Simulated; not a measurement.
# Ti2NOF MXene monolayer in a perpendicular field

What dipole does a perpendicular field induce in the Ti2NOF MXene monolayer? A positive field points along +c.

Method: plane-wave DFT, PBE-D3(BJ), built-in PAW.

## Step 1: Starting point

The cell holds 5 atoms: 1 F, 2 Ti, 1 N and 1 O. Its edges and angles: a = 3.029 Å, b = 3.029 Å, c = 40.044 Å, α = 90.0°, β = 90.0°, γ = 120.0°. Vacuum lies along c.

## Step 2: Relaxing the slab

The starting cell is a guess, so the in-plane lattice and the atoms are relaxed first, with the slab cut off from its images along the normal.

The input, input.yaml:

```yaml
crystal:
  lattice:
    - [3.02874, 0.0, 0.0]
    - [-1.51437, 2.6229657815, 0.0]
    - [0.0, 0.0, 40.0441138032]
  atoms:
    - { symbol: F, position: [0.3333333333, 0.6666666667, 0.4432611516] }
    - { symbol: Ti, position: [0.6666666667, 0.3333333333, 0.4680121807], spin: 1.0 }
    - { symbol: "N", position: [0.0, 0.0, 0.4978557706] }
    - { symbol: Ti, position: [0.3333333333, 0.6666666667, 0.5276993605], spin: 1.0 }
    - { symbol: O, position: [0.6666666667, 0.3333333333, 0.5567388484] }
  periodic: [true, true, false]
magnetization:
  spin_polarized: true
kpoints:
  mp_grid: { grid: [12, 12, 1] }
hamiltonian:
  xc: pbe
  dispersion: d3bj
scf:
  occupations: { method: fermi_dirac, width: 0.05 }
  convergence: { dr2_threshold: 1.0e-09 }
relax:
  f_tol: 0.004
  max_steps: 90
  cell: {}
output:
  write_potential: true
  write_density: true
  volumetric_format: npy
```

The run is started by

```console
$ dft run input.yaml --threads 2 --pin off --max-ram 3072MiB --backend cpu --events-out ev --progress --plain --runs-dir out
```

Numbers of over 12 decimals in the logs are rounded to 6 here.

The log of the run:

```text
Warning: relax.cell: scf.convergence.dr2_threshold = 1e-9 eV is looser than the 2.36371698549e-10 eV advised for a relaxation that steers and ends on the stress (1e-10 eV for each atom of the cell: 5, times the square of relax.cell.stress_2d_tol = 0.05 N/m over 14.5 Å (the atoms' height at the walk's start and 5 Å past either face), 3.438e-2 GPa, over a crystal's default 0.05). What an SCF threshold leaves in a stress goes as its square root, and in the free energy as the threshold itself, and one threshold admits the most on a small cell: [figures from the program's tests cut] Set scf.convergence.dr2_threshold to 2.36371698549e-10 eV or tighter. [rest of the remark cut]
Engine: dft, x86_64-unknown-linux-gnu
Pseudopotentials: kind: paw
Pseudopotential: F, paw, valence charge 7, recommended cutoff 420 eV (normal), F.paw
Pseudopotential: Ti, paw, valence charge 12, recommended cutoff 420 eV (normal), Ti.paw
Pseudopotential: N, paw, valence charge 5, recommended cutoff 420 eV (normal), N.paw
Pseudopotential: O, paw, valence charge 6, recommended cutoff 420 eV (normal), O.paw
Functional definition: PBE
  parameter kappa = 0.804
  parameter beta = 0.066725
  exchange = pbe_x(kappa = kappa, mu = beta*pi^2/3)
  correlation = pbe_c(beta = beta)
Crystal: 5 atoms, lattice volume = 318.122 Å³
Basis set: ecut = 420 eV, 6157 PW (Γ), exchange–correlation on 48×48×540 points (8 copies of the dense FFT grid, shifted against one another)
Bands: 27, of which v1, the nominal top of the filled ones, is band 21 counted from 1 (20 counted from 0)
Symmetry: 6 space group operations
Space group: P3m1 (ITA 156), of the structure as read, at distance tolerance 6.8e-5 Å
Magnetic group: BNS 156.49 (UNI 1279), of the structure as read, at distance tolerance 6.8e-5 Å
k-points: 19 of 144 (time reversal used)
Non-local potential: F, projectors of the file, l = 0: 2, l = 1: 2, l = 2: 1
Non-local potential: Ti, projectors of the file, l = 0: 3, l = 1: 2, l = 2: 3, l = 3: 1
Non-local potential: N, projectors of the file, l = 0: 2, l = 1: 2, l = 2: 1
Non-local potential: O, projectors of the file, l = 0: 2, l = 1: 2, l = 2: 1
PAW form: soft (Blöchl's): semilocal exchange-correlation on the pseudo side does not see the compensation charge
PAW one-centre angular grid: F, 110 points (default); XC on 64 Gauss nodes
PAW one-centre angular grid: Ti, 590 points (default); XC on 64 Gauss nodes
PAW one-centre angular grid: N, 110 points (default); XC on 64 Gauss nodes
PAW one-centre angular grid: O, 110 points (default); XC on 64 Gauss nodes
Initial density: superposition of atomic densities (neutral atoms: chi_scale 0, normalization atom)
Starting moments: Σ|m| = 2 μB on 2 of 5 sites
Initial wavefunctions: pseudopotential atomic-orbital guess
Functional: x = pbe(κ = 0.804, μ = 0.219515), c = pbe(β = 0.066725)
SCF iter   1: F=—  HF=-6772.237966 eV  |F-HF|=—  |Δ(HF+E_count)|=         —  Δρ=4.20e-2 (↑4.20e-2 ↓3.36e-2)  dr2=2.95e1  dr2_m=3.69e-1  M=0.841 μB ∫|m|=0.942 μB  β_m=0.30  ethr=3.10e-3  ⟨swp⟩=13.8  Hψ=7043  notcnv=0
Mixer restart at iter 1: flushing history
preconditioner: auto → LDOS  [metal: Δε(μ)=0.013 eV  Ē_g=10.838 eV  σ=0.050 eV  W_gap=0.06  n_scr=24 (ndim 8)  ℏωp=10.2 eV  f_vac=0.802  D(μ)=1.37/eV (n_scr^D=10)]
spin=Collinear: LDOS preconditioning applied to the charge; magnetization (m = ρ↑ − ρ↓) channel mixes plain (no charge-response kernel on spin).
SCF iter   2: F=—  HF=-6767.197184 eV  |F-HF|=—  |Δ(HF+E_count)|=    5.04e0  Δρ=1.94e-2 (↑1.94e-2 ↓1.34e-2)  dr2=6.01e0  dr2_m=1.84e-1  M=0.771 μB ∫|m|=0.914 μB  β_m=0.41  ethr=3.10e-3  ⟨swp⟩=5.1  Hψ=3444  notcnv=0  defer=15
SCF iter   3: F=—  HF=-6766.080336 eV  |F-HF|=—  |Δ(HF+E_count)|=    1.12e0  Δρ=7.10e-3 (↑6.90e-3 ↓7.10e-3)  dr2=2.18e-1  dr2_m=6.28e-2  M=0.582 μB ∫|m|=0.752 μB  β_m=0.61  ethr=3.10e-3  ⟨swp⟩=5.2  Hψ=2823  notcnv=0  defer=15
SCF iter   4: F=—  HF=-6766.318386 eV  |F-HF|=—  |Δ(HF+E_count)|=         —  Δρ=6.75e-3 (↑6.75e-3 ↓3.80e-3)  dr2=1.47e-1  dr2_m=6.97e-2  M=0.242 μB ∫|m|=0.337 μB  β_m=0.61  ethr=5.20e-4  ⟨swp⟩=4.8  Hψ=2578  notcnv=0  defer=14
SCF iter   5: F=—  HF=-6766.291668 eV  |F-HF|=—  |Δ(HF+E_count)|=   2.67e-2  Δρ=2.57e-3 (↑2.57e-3 ↓1.53e-3)  dr2=9.24e-3  dr2_m=1.17e-2  M=0.184 μB ∫|m|=0.243 μB  β_m=0.80  ethr=3.50e-4  ⟨swp⟩=3.1  Hψ=1686  notcnv=0  defer=12
SCF iter   6: F=—  HF=-6766.295568 eV  |F-HF|=—  |Δ(HF+E_count)|=   3.90e-3  Δρ=1.14e-3 (↑6.42e-4 ↓1.14e-3)  dr2=4.90e-3  dr2_m=1.48e-3  M=0.121 μB ∫|m|=0.142 μB  β_m=0.76  ethr=2.20e-5  ⟨swp⟩=3.6  Hψ=2717  notcnv=0  defer=11
SCF iter   7: F=—  HF=-6766.294600 eV  |F-HF|=—  |Δ(HF+E_count)|=   9.68e-4  Δρ=5.30e-4 (↑4.35e-4 ↓5.30e-4)  dr2=1.69e-4  dr2_m=6.47e-4  M=0.093 μB ∫|m|=0.104 μB  β_m=0.88  ethr=1.17e-5  ⟨swp⟩=4.2  Hψ=2608  notcnv=0  defer=4
SCF iter   8: F=—  HF=-6766.295046 eV  |F-HF|=—  |Δ(HF+E_count)|=   4.46e-4  Δρ=2.93e-4 (↑2.84e-4 ↓2.93e-4)  dr2=8.08e-4  dr2_m=1.01e-4  M=0.035 μB ∫|m|=0.040 μB  β_m=0.87  ethr=4.02e-7  ⟨swp⟩=3.8  Hψ=2458  notcnv=0  defer=4
SCF iter   9: F=—  HF=-6766.294982 eV  |F-HF|=—  |Δ(HF+E_count)|=   6.40e-5  Δρ=1.44e-4 (↑1.44e-4 ↓1.28e-4)  dr2=7.27e-5  dr2_m=4.10e-5  M=0.023 μB ∫|m|=0.027 μB  β_m=0.93  ethr=4.02e-7  ⟨swp⟩=3.0  Hψ=2163  notcnv=0  defer=4
SCF iter  10: F=—  HF=-6766.294995 eV  |F-HF|=—  |Δ(HF+E_count)|=   1.22e-5  Δρ=5.04e-5 (↑4.51e-5 ↓5.04e-5)  dr2=1.10e-5  dr2_m=5.47e-6  M=0.006 μB ∫|m|=0.008 μB  β_m=0.97  ethr=1.73e-7  ⟨swp⟩=3.0  Hψ=2185  notcnv=0  defer=4
SCF iter  11: F=—  HF=-6766.294999 eV  |F-HF|=—  |Δ(HF+E_count)|=   4.91e-6  Δρ=2.16e-5 (↑2.16e-5 ↓1.47e-5)  dr2=2.84e-6  dr2_m=2.06e-7  M=0.001 μB ∫|m|=0.001 μB  β_m=0.85  ethr=2.62e-8  ⟨swp⟩=3.2  Hψ=2333  notcnv=0  defer=4
SCF iter  12: F=—  HF=-6766.294999 eV  |F-HF|=—  |Δ(HF+E_count)|=   2.61e-8  Δρ=9.25e-6 (↑5.91e-6 ↓9.25e-6)  dr2=4.69e-7  dr2_m=2.91e-8  M=0.000 μB ∫|m|=0.000 μB  β_m=0.74  ethr=6.76e-9  ⟨swp⟩=3.1  Hψ=2297  notcnv=0  defer=4
SCF iter  13: F=—  HF=-6766.295000 eV  |F-HF|=—  |Δ(HF+E_count)|=   1.31e-7  Δρ=1.92e-6 (↑1.78e-6 ↓1.92e-6)  dr2=1.27e-8  dr2_m=7.28e-9  M=0.000 μB ∫|m|=0.000 μB  β_m=0.87  ethr=1.12e-9  ⟨swp⟩=2.9  Hψ=2160  notcnv=0  defer=4
SCF iter  14: F=—  HF=-6766.295000 eV  |F-HF|=—  |Δ(HF+E_count)|=   4.21e-8  Δρ=8.58e-7 (↑6.71e-7 ↓8.58e-7)  dr2=4.51e-9  dr2_m=8.01e-10  M=0.000 μB ∫|m|=0.000 μB  β_m=0.80  ethr=3.02e-11  ⟨swp⟩=4.0  Hψ=2643  notcnv=0  defer=4
[...]
relax step   7: F+E_penalty+E_count = -6767.15691645 eV  Δ(F+E_penalty+E_count) = -4.328e-6 eV  max|allowed force component| = 2.521e-4 eV/Å  Δτ_max = 0.0002 Å  P = -0.001 N/m  Ω = 307.939 Å³  energy of the carried Pulay correction = +6.662e-3 eV  fix = [c, alpha, beta]  reactions: c -0.000 N/m  (5 SCF iters, accepted)
[...]
relax step   8: F+E_penalty+E_count = -6767.15150495 eV  Δ(F+E_penalty+E_count) = +5.412e-3 eV  max|allowed force component| = 8.567e-4 eV/Å  Δτ_max = 0.0000 Å  P = -0.155 N/m  Ω = 307.939 Å³  fix = [c, alpha, beta]  reactions: c -0.000 N/m  stress off target by 1.55e-1 N/m on what of the cell is left free  SCF on the basis re-selected at this cell (its energy is not comparable with the rows above)  (6 SCF iters)
[...]
relax step   9: F+E_penalty+E_count = -6767.15175093 eV  Δ(F+E_penalty+E_count) = -2.460e-4 eV  max|allowed force component| = 6.183e-4 eV/Å  Δτ_max = 0.0010 Å  P = -0.007 N/m  Ω = 307.628 Å³  energy of the carried Pulay correction = +2.073e-4 eV  fix = [c, alpha, beta]  reactions: c -0.000 N/m  (8 SCF iters, accepted)
iter 1 solved again at ethr=1.30e-7 eV; its pass at ethr=3.10e-3 eV (dr2=5.47e-5 eV) is discarded
SCF iter   1: F=—  HF=-6767.151493 eV  |F-HF|=—  |Δ(HF+E_count)|=         —  Δρ=2.11e-6 (↑2.11e-6 ↓2.09e-6)  dr2=8.24e-9  dr2_m=3.31e-11  M=0.000 μB ∫|m|=0.000 μB  β_m=0.65  ethr=1.30e-7  ⟨swp⟩=7.5  Hψ=12694  notcnv=0
eigensolver tolerance schedule: the retry pair's looser diagonalisation over-reported the residual by 6631.44 of it (diagonalisation noise at 0.39 of the residual, at the tolerance the schedule requests for it); recorded, not acted on — ethr = c·dr2/N_el stays at c = 1.0e-1
preconditioner: auto → LDOS  [metal: Δε(μ)=0.066 eV  Ē_g=8.861 eV  σ=0.050 eV  W_gap=0.30  n_scr=20 (ndim 8)  ℏωp=10.4 eV  f_vac=0.815  D(μ)=2.45/eV (n_scr^D=14)]
spin=Collinear: LDOS preconditioning applied to the charge; magnetization (m = ρ↑ − ρ↓) channel mixes plain (no charge-response kernel on spin).
SCF iter   2: F=—  HF=-6767.151528 eV  |F-HF|=—  |Δ(HF+E_count)|=   3.46e-5  Δρ=8.07e-7 (↑8.06e-7 ↓8.07e-7)  dr2=3.27e-9  dr2_m=1.86e-11  M=0.000 μB ∫|m|=0.000 μB  β_m=0.49  ethr=1.96e-11  ⟨swp⟩=5.9  Hψ=3964  notcnv=0
SCF iter   3: F=—  HF=-6767.151528 eV  |F-HF|=—  |Δ(HF+E_count)|=  8.62e-10  Δρ=3.90e-7 (↑3.90e-7 ↓3.86e-7)  dr2=3.27e-10  dr2_m=1.37e-11  M=0.000 μB ∫|m|=0.000 μB  β_m=0.62  ethr=7.79e-12  ⟨swp⟩=2.9  Hψ=1756  notcnv=0
SCF iter   4: F=-6767.151528 eV  HF=-6767.151528 eV  |F-HF|=4.05e-10  |Δ(HF+E_count)|=  8.09e-10  Δρ=7.53e-8 (↑6.41e-8 ↓7.53e-8)  dr2=3.06e-11  dr2_m=1.65e-12  M=0.000 μB ∫|m|=0.000 μB  ethr=1.00e-12  ⟨swp⟩=12.6  Hψ=8633  notcnv=0
the starting moments were not kept: the SCF closed with an absolute magnetisation of 6.9e-6 μB, where they sum to 2 μB in size (2 sites). That is at most 0.1 of that sum. Measured as dr2_m measures the in/out step, that magnetisation stands 1.6e-11 eV from none, at or under the dr2_threshold of 1.0e-9 eV: it is no larger than a step whose dr2_m would equal this threshold.
SCF 10 converged in 4 iterations: F = -6767.151528 eV  dr2 = 3.06e-11
relax step  10: F+E_penalty+E_count = -6767.15152782 eV  Δ(F+E_penalty+E_count) = +2.231e-4 eV  max|allowed force component| = 6.311e-4 eV/Å  Δτ_max = 0.0000 Å  P = -0.010 N/m  Ω = 307.628 Å³  fix = [c, alpha, beta]  reactions: c -0.000 N/m  stress off target by 1.02e-2 N/m on what of the cell is left free  SCF on the basis re-selected at this cell (its energy is not comparable with the rows above)  (4 SCF iters)
basis re-selected at this cell: Δ(F+E_penalty+E_count) = +2.231e-4 eV, ΔP = -0.004 N/m vs the last step (what re-selecting the basis moved, of the pressure what is left beyond the Pulay correction that the steps carried, after the strain that the cell walked since its last selection, with what the two solves' SCF thresholds leave and, on support functions, any second-order correction that the steps lacked; it is no m [...]
WARN: The output density's exchange-correlation potential varies sharply where the density is thin. Do not read a vacuum level from v_tot or v_xc, or from such a field of the output density. On a cell that repeats whose density bears no net charge and no dipole along the vacuum's axis use v_es (v_loc + v_h of the components); under efield.dipole_correction with no amplitude use v_es + v_field, which holds any externa [...]
SCF converged after 4 iterations
Magnetization: 0.0000 μB (21.0000 up, 21.0000 down)
Absolute magnetization: 0.0000 μB (∫|ρ↑−ρ↓|, with the PAW one-centre terms)
Spin contamination: 0.0000 ħ² per cell (⟨S²⟩ above its minimum at these occupations)
Per-site moments (μB) at R_I (Å): [(1.5804121304216465e-7, 0.883403), (3.575676777061869e-6, 0.848415), (-1.5635163275755203e-7, 0.848415), (6.457337203513877e-7, 0.811212), (3.493888795896104e-8, 0.811212)]
Free energy (F): -6767.151528 eV
Harris-Foulkes:  -6767.151528 eV  (|F-HF|=4.05e-10)
Internal energy: -6767.132162 eV  (E = F + TS)
E sigma→0 (E₀):  -6767.141845 eV
Entropy (-TS):   -0.019365 eV (-3.873 meV/atom)
Fermi energy:    -5.283327 eV
--- Per-component energies (eV) ---
  E_band       = -1088.317487
  E_kinetic    = 1062.757496
  E_local      = -171402.992488  (includes V_loc(G=0)·N_el)
  E_nonlocal   = 179.226838
  E_hartree    = 85026.892015
  E_xc         = -411.827258
  E_vxc        = -521.136766  (∫ρ·V_xc dr)
  E_paw        = -2579.436218  (= ΣΔE_a)
  E_vpaw       = -459.961483  (= ΣTr[D̂ρ^β])
  E_aug_tail   = 0.004800  (compensation charges beyond the density's cutoff)
  E_ewald      = 81359.413513
  E_disp       = -1.170862  (pairwise vdW)
  E_smearing   = -0.019365  (= −TS)
  E_closure    = -0.000000  (closes the sum)
  Σ components = -6767.151528   (vs F -6767.151528, Δ=0.00e0)
--- Forces (eV/Å), atoms counted from 1 ---
  atom   1  F      0.00000000     0.00000000     0.00035504
  atom   2  Ti     0.00000000    -0.00000000    -0.00063099
  atom   3  N     -0.00000000     0.00000000     0.00009785
  atom   4  Ti     0.00000000    -0.00000000     0.00029566
  atom   5  O      0.00000000    -0.00000000    -0.00011711
  max |Σ_I F_I| component: 4.37e-7 eV/Å
--- 2D stress c σ (N/m, compression-positive) ---
       -0.010242      -0.000000       0.000000
       -0.000000      -0.010242      -0.000000
        0.000000      -0.000000      -0.000000
  P = ½ c Tr σ = -0.0102 N/m
--- Band table (eV; the first three rows and the last of 38) ---
  k-point 0 ↑: bands = [... 17 lower, -8.9926, -8.6107, -8.6107, -5.3229, -5.3229, -4.8700, -4.1146, -4.1146, ... 2 higher]
  k-point 1 ↑: bands = [... 17 lower, -9.1695, -8.7093, -8.6225, -5.4335, -5.2233, -4.8456, -4.1191, -4.0357, ... 2 higher]
  k-point 2 ↑: bands = [... 17 lower, -9.7077, -8.9275, -8.5887, -5.7023, -4.9516, -4.7937, -4.0541, -3.8504, ... 2 higher]
  k-point 18 ↓: bands = [... 17 lower, -10.5557, -9.3542, -8.9932, -4.8997, -4.6633, -4.2994, -3.7388, -3.4782, ... 2 higher]
  the weakly bound empty levels are not read free of the cell's end (no_gap_told)
--- Relaxed structure (8 steps of the walk, 8 accepted, 2 SCFs on fresh bases) ---
  F+E_penalty+E_count = -6767.15152782 eV   max|allowed force component| = 6.311e-4 eV/Å   (the final SCF, on the basis selected at the relaxed cell)
  cell:  # Å, volume = 307.6277 Å³
    - [2.978366, 0, 0]
    - [-1.489183, 2.579341, 0]
    - [0, 0, 40.0441138032]
  atoms:
    - { symbol: F, position: [0.333333, 0.666667, 0.438916] }
    - { symbol: Ti, position: [0.666667, 0.333333, 0.470794] }
    - { symbol: N, position: [0, 0, 0.498974] }
    - { symbol: Ti, position: [0.333333, 0.666667, 0.530527] }
    - { symbol: O, position: [0.666667, 0.333333, 0.554356] }
```

Wall time 99 s (2 threads of Intel Xeon 6975P-C (Granite Rapids), shared host); peak memory 0.79 GiB.

Step by step:

```csv
step,energy less that of the first step (eV),largest force component (eV/Å),volume (Å³)
1,0.0000,3.7551,318.12
2,-0.7708,1.4108,313.13
3,-0.8553,0.3190,304.16
4,-0.8618,0.0680,307.69
5,-0.8619,0.0235,307.97
6,-0.8619,0.0041,307.94
7,-0.8619,0.0003,307.94
8*,-0.8565,0.0009,307.94
9,-0.8568,0.0006,307.63
10*,-0.8565,0.0006,307.63
```

Relaxation steps marked * repeat the geometry before them on a plane-wave basis chosen anew for their cell, so energy and pressure can jump there.

Forces are held to the 6 operations that the run works with; a distortion that breaks them can't arise in this run.

```csv
cell as run,before,after,change
a (Å),3.029,2.978,-1.7 %
b (Å),3.029,2.978,-1.7 %
```

The atoms that moved most (Å, along periodic axes as changes of fractional coordinates times the final cell, across vacuum about the mean position):

```csv
atom,dx,dy,dz,length
F1,0.000,0.000,-0.174,0.174
Ti4,0.000,0.000,0.113,0.113
Ti2,0.000,0.000,0.111,0.111
O5,0.000,0.000,-0.095,0.095
N3,0.000,0.000,0.045,0.045
```

The relaxed structure:

```xyz
5
Lattice="2.9784 0.0000 0.0000 -1.4892 2.5793 0.0000 0.0000 0.0000 40.0441" Properties=species:S:1:pos:R:3
F     0.0000    1.7196   17.5760
Ti    1.4892    0.8598   18.8525
N     0.0000    0.0000   19.9810
Ti    0.0000    1.7196   21.2445
O     1.4892    0.8598   22.1987
```

This step gave:

| Quantity | Value |
| --- | --- |
| energy at zero smearing | -6767.1418 eV |

The lattice constant a goes from 3.029 to 2.978 Å.

(Part 1 of 2 ends here.)

[Logs are printed without paths, hosts, clocks, repeated set-up lines and the standing remarks that a program may print on its own settings, such as how far it seeks lower states.]

[Hosts, paths, dates, database ids (printed as entryN), source tags and the programs' standing remarks are cut or masked in the printed files.]

[Maps of the electrostatic potential energy from the program leave out the sawtooth potential of an applied field or a dipole correction, so their vacuum need not be flat; planar profiles and work functions include it.]
